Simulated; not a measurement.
Species: CH3BrSi, SMILES `C=[SiH]Br` (charge 0, multiplicity 1), formula CH3BrSi.

### Question
How many basis functions does frozen-core CCSD(T)/def2-TZVPP // PBE0-D3(BJ)/def2-TZVP use, how many core orbitals are frozen, and how many electrons are correlated?

### Answer
163 basis functions and 15 frozen orbitals, which leaves 28 correlated electrons (filled d shells below the valence shell are correlated). Core time is of the order of seconds.
